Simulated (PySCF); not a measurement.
Gas-phase reaction: 2 CuH + I₂ ⇌ 2 CuI + 2 H

Computed with PySCF and rigid-rotor harmonic-oscillator thermochemistry at 1 bar. † marks an energy on the PBE0/def2-TZVP geometry and frequencies; other levels use their own. Open shells (unrestricted): H (multiplicity 2); the rest are closed-shell singlets. I: scalar-relativistic def2 core potential, no spin-orbit coupling. Cu: all electrons, no relativistic terms. The harmonic model lacks anharmonicity and excited electronic states, which grow with temperature; levels with a mode under 35 cm⁻¹ are left out.

ΔH° and ΔS° at 298 K: BLYP/def2-TZVP† 177 kJ, 89 J/K; M06-2X/def2-TZVP† 56 kJ, 89 J/K; PBE0/def2-SVP† 64 kJ, 89 J/K; PBE0/def2-TZVP 98 kJ, 89 J/K.

**Question.** With the heat capacities included, give log10 K (1 bar) at 500, 1200, 1600, 2000, 2500 K from BLYP/def2-TZVP†, M06-2X/def2-TZVP†, PBE0/def2-SVP†, PBE0/def2-TZVP.

**Answer.** 
```json
[
 {"T (K)": "500", "BLYP/def2-TZVP†": "-13.7", "M06-2X/def2-TZVP†": "-1.1", "PBE0/def2-SVP†": "-1.9", "PBE0/def2-TZVP": "-5.5"},
 {"T (K)": "1200", "BLYP/def2-TZVP†": "-2.5", "M06-2X/def2-TZVP†": "2.8", "PBE0/def2-SVP†": "2.4", "PBE0/def2-TZVP": "1.0"},
 {"T (K)": "1600", "BLYP/def2-TZVP†": "-0.4", "M06-2X/def2-TZVP†": "3.5", "PBE0/def2-SVP†": "3.3", "PBE0/def2-TZVP": "2.2"},
 {"T (K)": "2000", "BLYP/def2-TZVP†": "0.9", "M06-2X/def2-TZVP†": "4.0", "PBE0/def2-SVP†": "3.8", "PBE0/def2-TZVP": "2.9"},
 {"T (K)": "2500", "BLYP/def2-TZVP†": "1.9", "M06-2X/def2-TZVP†": "4.4", "PBE0/def2-SVP†": "4.3", "PBE0/def2-TZVP": "3.6"}
]
```
